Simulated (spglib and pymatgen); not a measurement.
## Tb5(SiSb)2 in Cmce

```cif
data_Sb8Si8Tb20
_chemical_formula_sum 'Tb20 Si8 Sb8'
_space_group_name_H-M_alt 'Cmce'
_space_group_IT_number 64
_space_group_name_Hall '-C 2ac 2'
_cell_length_a 15.14975
_cell_length_b 7.87606
_cell_length_c 7.90296
_cell_angle_alpha 90.000
_cell_angle_beta 90.000
_cell_angle_gamma 90.000
loop_
_atom_site_label
_atom_site_type_symbol
_atom_site_symmetry_multiplicity
_atom_site_Wyckoff_symbol
_atom_site_fract_x
_atom_site_fract_y
_atom_site_fract_z
_atom_site_occupancy
Tb1 Tb 16 g 0.12629 0.33300 0.16658 1
Tb2 Tb 4 a 0.00000 0.00000 0.00000 1
Si1 Si 8 f 0.00000 0.13037 0.37065 1
Sb1 Sb 8 d 0.20522 0.00000 0.00000 1
```

Do the factor-group analysis of the Γ-point phonons.

Point group mmm, 18 atoms in the primitive cell, 54 modes. Γ = 6Ag + 6B1g + 6B2g + 6B3g + 6Au + 9B1u + 9B2u + 6B3u. Acoustic: B1u + B2u + B3u. IR active: 8B1u + 8B2u + 5B3u. Raman active: 6Ag + 6B1g + 6B2g + 6B3g. Silent: 6Au. (Labels as in phonopy's character tables, standard setting.)

Coordinates from mp-1208415 of the Materials Project (computed, not measured). Analysis: spglib and pymatgen, 0.01 Å.
